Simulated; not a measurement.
# AgH3Pb (model cell, started as cubic perovskite with Pb in the octahedra): following an unstable mode, part 2 of 3

Wanted: the energy along a soft mode of AgH3Pb (model cell, started as cubic perovskite with Pb in the octahedra) and the structure at the end.

DFT PBEsol, scalar-relativistic, plane waves, PAW; PAW set soft_1.

So far, highest frequency on the path or at a solved wavevector (cm⁻¹): step 2 (the dispersion) 1275. Also lowest frequency on the path (cm⁻¹): step 2 -579.

The structure was built from a prototype and need not be the compound's stable phase.

## Step 3: The mode frozen in, largest atomic shift 0 Å

The mode followed lies at q = (0.25, -0.5, -0.5) with frequency 562.3i cm⁻¹, one of the unstable modes though not the softest. At small amplitude the distorted cell has space group no. 140 by a symmetry search on the positions. The undistorted cell that holds it gives the zero of energy on the same k mesh.

System of this step: AgH3Pb (model cell, started as cubic perovskite with Pb in the octahedra). Symmetry: Pm-3m, No. 221, cubic system. The conventional cell has a = 4.137 Å, b = 4.137 Å, c = 4.137 Å, α = 90.00°, β = 90.00°, γ = 90.00°. Nearest to Ag lie 12 H at 2.93 Å. Pb has 6 H at 2.07 Å nearest. H has 2 Pb at 2.07 Å nearest. H has 2 Pb at 2.07 Å nearest. Farther neighbours are not listed.

The input, input.yaml:

```yaml
crystal:
  lattice:
    - [0.0, -4.1369146806, -4.1369146806]
    - [0.0, -4.1369146806, 4.1369146806]
    - [-8.2738293612, -4.1369146806, 0.0]
  atoms:
    - { symbol: Ag, position: [0.75, 0.75, 0.5] }
    - { symbol: Ag, position: [0.25, 0.25, 0.5] }
    - { symbol: Ag, position: [0.5, 0.5, 0.0] }
    - { symbol: Ag, position: [0.0, 0.0, 0.0] }
    - { symbol: Pb, position: [0.375, 0.875, 0.25] }
    - { symbol: Pb, position: [0.875, 0.375, 0.25] }
    - { symbol: Pb, position: [0.125, 0.625, 0.75] }
    - { symbol: Pb, position: [0.625, 0.125, 0.75] }
    - { symbol: H, position: [0.625, 0.625, 0.25] }
    - { symbol: H, position: [0.125, 0.125, 0.25] }
    - { symbol: H, position: [0.375, 0.375, 0.75] }
    - { symbol: H, position: [0.875, 0.875, 0.75] }
    - { symbol: H, position: [0.625, 0.125, 0.25] }
    - { symbol: H, position: [0.125, 0.625, 0.25] }
    - { symbol: H, position: [0.375, 0.875, 0.75] }
    - { symbol: H, position: [0.875, 0.375, 0.75] }
    - { symbol: H, position: [0.25, 0.75, 0.5] }
    - { symbol: H, position: [0.75, 0.25, 0.5] }
    - { symbol: H, position: [0.0, 0.5, 0.0] }
    - { symbol: H, position: [0.5, 0.0, 0.0] }
kpoints:
  mp_grid: { grid: [6, 6, 6] }
hamiltonian:
  xc: pbesol
  pseudopotentials: { kind: paw, paw: { folder: soft_1 }, xc_functional: pbe }
scf:
  occupations: { method: methfessel_paxton, width: 0.2 }
output:
  forces: true
  stress: true
  eigenvalues: true
```

The run is started by

```bash
> dft run input.yaml --threads 4 --pin off --max-ram 16384MiB --backend cpu --events-out ev --progress --plain --runs-dir out
```

Numbers of over 12 decimals in the logs are rounded to 6 here.

What it wrote:

```text
[...]
Crystal: 20 atoms, lattice volume = 283.198 Å³
Basis set: ecut = 420 eV, 5563 PW (Γ), exchange–correlation on 80×80×128 points (8 copies of the dense FFT grid, shifted against one another)
Bands: 92, of which v1, the nominal top of the filled ones, is band 72 counted from 1 (71 counted from 0)
Symmetry: 64 space group operations
[...]
k-points: 30 of 216
[...]
k-point 0: bands = [... 68 lower, 7.3030, 7.3067, 8.0820, 8.0820, 8.1587, 8.9343, 8.9343, 8.9351, ... 16 higher]
  k-point 1: bands = [... 68 lower, 7.0921, 7.2879, 7.8303, 7.9471, 8.4603, 9.0122, 9.0122, 9.0170, ... 16 higher]
  k-point 2: bands = [... 68 lower, 7.2458, 7.6883, 8.0248, 8.3208, 8.5701, 8.9712, 9.2360, 9.2360, ... 16 higher]
  k-point 29: bands = [... 68 lower, 7.7560, 8.0684, 8.7781, 8.9576, 8.9669, 9.1456, 9.1501, 9.2970, ... 16 higher]
[key lines of the parts left out:]
SCF converged after 9 iterations
Free energy (F): -77290.867809 eV
Fermi energy:    8.225532 eV
P = ⅓ Tr σ = -0.0408 GPa (-0.408 kbar)
```

Run time: 15 s. Hardware: 4 threads of Arm Neoverse V1, shared host; peak memory 1.1 GiB.

This step gave:

```yaml
pressure: -0.04077 GPa
energy_from_the_undistorted_cell: 0 meV/atom
```

The run ends at a pressure of -0.04 GPa.

## Step 4: The mode frozen in, largest atomic shift 0.6 Å

The atoms are moved along the unstable eigenvector, the largest shift by 0.6 Å, with the cell fixed.

Edit input.yaml of step 3 so:

```diff
@@ -14,10 +14,10 @@
     - { symbol: Pb, position: [0.625, 0.125, 0.75] }
-    - { symbol: H, position: [0.625, 0.625, 0.25] }
-    - { symbol: H, position: [0.125, 0.125, 0.25] }
-    - { symbol: H, position: [0.375, 0.375, 0.75] }
-    - { symbol: H, position: [0.875, 0.875, 0.75] }
-    - { symbol: H, position: [0.625, 0.125, 0.25] }
-    - { symbol: H, position: [0.125, 0.625, 0.25] }
-    - { symbol: H, position: [0.375, 0.875, 0.75] }
-    - { symbol: H, position: [0.875, 0.375, 0.75] }
+    - { symbol: H, position: [0.6975178117, 0.6975178117, 0.25] }
+    - { symbol: H, position: [0.0524821883, 0.0524821883, 0.25] }
+    - { symbol: H, position: [0.3024821883, 0.3024821883, 0.75] }
+    - { symbol: H, position: [0.9475178117, 0.9475178117, 0.75] }
+    - { symbol: H, position: [0.5524821883, 0.1975178117, 0.25] }
+    - { symbol: H, position: [0.1975178117, 0.5524821883, 0.25] }
+    - { symbol: H, position: [0.4475178117, 0.8024821883, 0.75] }
+    - { symbol: H, position: [0.8024821883, 0.4475178117, 0.75] }
     - { symbol: H, position: [0.25, 0.75, 0.5] }
```

What it wrote:

```text
[...]
Crystal: 20 atoms, lattice volume = 283.198 Å³
Basis set: ecut = 420 eV, 5563 PW (Γ), exchange–correlation on 80×80×128 points (8 copies of the dense FFT grid, shifted against one another)
Bands: 92, of which v1, the nominal top of the filled ones, is band 72 counted from 1 (71 counted from 0)
Symmetry: 16 space group operations
[...]
k-points: 30 of 216
[...]
k-point 0: bands = [... 68 lower, 6.1602, 7.2036, 8.1247, 8.7043, 8.7043, 8.8483, 8.9722, 9.3670, ... 16 higher]
  k-point 1: bands = [... 68 lower, 6.7941, 7.1047, 7.5426, 8.4670, 8.7882, 8.7882, 9.5168, 9.7428, ... 16 higher]
  k-point 2: bands = [... 68 lower, 6.1183, 7.5567, 8.0451, 8.3406, 9.0192, 9.0192, 9.3722, 9.7001, ... 16 higher]
  k-point 29: bands = [... 68 lower, 7.7284, 8.1500, 8.5106, 8.8073, 8.8732, 9.0167, 9.4232, 9.9706, ... 16 higher]
[key lines of the parts left out:]
SCF converged after 10 iterations
Free energy (F): -77292.324945 eV
Fermi energy:    8.331205 eV
P = ⅓ Tr σ = -1.5076 GPa (-15.076 kbar)
```

Elapsed: 15 s, on 4 threads; peak memory 1.1 GiB; 60 s of CPU time.

Numbers from this step:

```
pressure                         : -1.508 GPa
energy from the undistorted cell : -72.87 meV/atom
```

The energy, extrapolated to zero smearing, is -72.87 meV/atom against the undistorted cell.

The run ends at a pressure of -1.51 GPa, with forces up to 0.40 eV/Å.

## Step 5: Energy along the mode, all amplitudes (two of the runs are shown above)

An imaginary frequency means negative curvature, so the energy should fall and then rise again as anharmonic terms take over.

Numbers from this step:

* depth at the lowest point sampled: 72.87 meV/atom
* largest atomic shift at that point: 0.6 Å

Energy from the parent against largest atomic shift:

```
largest atomic shift (Å)  energy from the parent (meV/atom)
                   0.000                                  0
                   0.040                             -0.345
                   0.080                              -1.40
                   0.140                              -4.46
                   0.220                              -11.5
                   0.320                              -24.9
                   0.450                              -47.0
                   0.600                              -72.9
```

Displacement at unit largest shift by atom:

```
atom  x (Å)  y (Å)  z (Å)  size
 Ag1   0.00   0.00   0.00  0.00
 Ag2   0.00   0.00   0.00  0.00
 Ag3   0.00   0.00   0.00  0.00
 Ag4   0.00   0.00   0.00  0.00
 Pb5   0.00   0.00   0.00  0.00
 Pb6   0.00   0.00   0.00  0.00
 Pb7   0.00   0.00   0.00  0.00
 Pb8   0.00   0.00   0.00  0.00
  H9   0.00  -1.00   0.00  1.00
 H10   0.00   1.00   0.00  1.00
 H11   0.00   1.00   0.00  1.00
 H12   0.00  -1.00   0.00  1.00
 H13   0.00   0.00   1.00  1.00
 H14   0.00   0.00  -1.00  1.00
 H15   0.00   0.00  -1.00  1.00
 H16   0.00   0.00   1.00  1.00
 H17   0.00   0.00   0.00  0.00
 H18   0.00   0.00   0.00  0.00
 H19   0.00   0.00   0.00  0.00
 H20   0.00   0.00   0.00  0.00
```

The lowest of the steps tried is the last one, at 0.6 Å, 72.9 meV/atom below the parent; the bottom of the well need not coincide with a step.

[end of part 2 of 3]

[Logs are printed without paths, hosts, clocks, repeated set-up lines and the standing remarks that a program may print on its own settings, such as how far it seeks lower states.]

[Hosts, paths, dates, database ids (printed as entryN), source tags and the programs' standing remarks are cut or masked in the printed files.]
